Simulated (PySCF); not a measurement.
System: C$_{4}$H$_{11}$Si, net charge -1, singlet state. It need not be the lowest isomer of its formula. Whether it binds its extra electron was not tested at this geometry. SMILES: C[Si](C)(C)[CH2-]
Structure (B3LYP-D3(BJ)/def2-TZVP (unnamed code) minimum search):
```xyz
16

Si    -0.1109    -0.0501     0.1217
C     -1.1353    -0.6102     1.4502
C      1.1322     1.2933     0.6858
C      0.9288    -1.4690    -0.6357
C     -0.8542     0.7681    -1.4741
H     -1.6097     0.1177     2.1099
H     -1.7300    -1.5165     1.3281
H      1.8128     0.8912     1.4405
H      1.7265     1.6885    -0.1456
H      0.5970     2.1336     1.1407
H      1.6084    -1.8858     0.1120
H      0.2722    -2.2790    -0.9704
H      1.5183    -1.1405    -1.4990
H     -1.5471     0.0745    -1.9625
H     -1.4304     1.6596    -1.2041
H     -0.0951     1.0649    -2.2113
```
Charge -1, spin multiplicity 1.

Dispersion corrections to the total energy (kcal/mol) from the dftd3 and dftd4 libraries through PySCF: D3(BJ) without and D4 with the three-body term, each with the damping fitted for the functional named.

```json
[
 {"functional": "HSE06", "D3(BJ)": "-5.64", "D4": "-7.18"},
 {"functional": "TPSS", "D3(BJ)": "-10.40", "D4": "-12.14"},
 {"functional": "B2GP-PLYP", "D3(BJ)": "-5.50", "D4": "-3.90"},
 {"functional": "revPBE", "D3(BJ)": "…", "D4": "-27.05"},
 {"functional": "B2PLYP", "D3(BJ)": "-6.71", "D4": "-6.35"},
 {"functional": "r2SCAN", "D3(BJ)": "-2.46", "D4": "…"},
 {"functional": "B3LYP", "D3(BJ)": "-14.17", "D4": "…"}
]
```

**Question.** Fill in the missing entries.

**Answer.** 
- revPBE, D3(BJ): -19.95
- r2SCAN, D4: -2.43
- B3LYP, D4: -14.32
